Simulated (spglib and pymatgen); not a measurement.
Total pair distribution g(r) of the ideal crystal, all pairs weighted alike, broadened by a Gaussian of σ = 0.08 Å:

(r (Å), g(r)): (1.7, 0.00); (1.8, 0.07); (1.9, 0.92); (2.0, 2.55); (2.1, 1.80); (2.2, 1.31); (2.3, 1.20); (2.4, 0.60); (2.5, 0.62); (2.6, 0.54); (2.7, 1.04); (2.8, 2.20); (2.9, 2.35); (3.0, 1.20); (3.1, 1.01); (3.2, 0.87); (3.3, 0.56); (3.4, 0.58); (3.5, 0.59); (3.6, 0.57); (3.7, 0.87); (3.8, 1.37); (3.9, 1.32); (4.0, 1.10); (4.1, 1.01); (4.2, 0.80); (4.3, 0.62); (4.4, 0.47); (4.5, 0.64); (4.6, 1.11); (4.7, 1.67); (4.8, 1.73); (4.9, 1.08); (5.0, 0.90); (5.1, 0.85); (5.2, 0.64); (5.3, 0.78); (5.4, 1.21); (5.5, 1.45); (5.6, 1.25); (5.7, 1.15); (5.8, 1.08); (5.9, 0.84); (6.0, 0.57)

Question: To which candidate does the pair distribution belong?
A. DyFeO3, Pnma (No. 62), a = 5.6139 Å, b = 7.6209 Å, c = 5.2766 Å, α = β = γ = 90.00°
B. TiFeO3, P-1 (No. 2), a = 5.1308 Å, b = 5.1394 Å, c = 5.5542 Å, α = 91.59°, β = 115.58°, γ = 119.41°
C. Fe2TeO6, P4₂/mnm (No. 136), a = b = 4.4148 Å, c = 8.9474 Å, α = β = γ = 90.00°
D. FePO4, P3₁21 (No. 152), a = b = 5.0492 Å, c = 11.2724 Å, α = β = 90.00°, γ = 120.00°

Answer: A, DyFeO3, Pnma (No. 62), a = 5.6139 Å, b = 7.6209 Å, c = 5.2766 Å, α = β = γ = 90.00°

Other candidates: FePO4, DFT-relaxed, Materials Project mp-19109; Fe2TeO6, DFT-relaxed, Materials Project mp-21437; TiFeO3, DFT-relaxed, Materials Project mp-1277107.

Coordinates from mp-22283 of the Materials Project (computed, not measured). (spglib and pymatgen; tolerance 0.01 Å.)
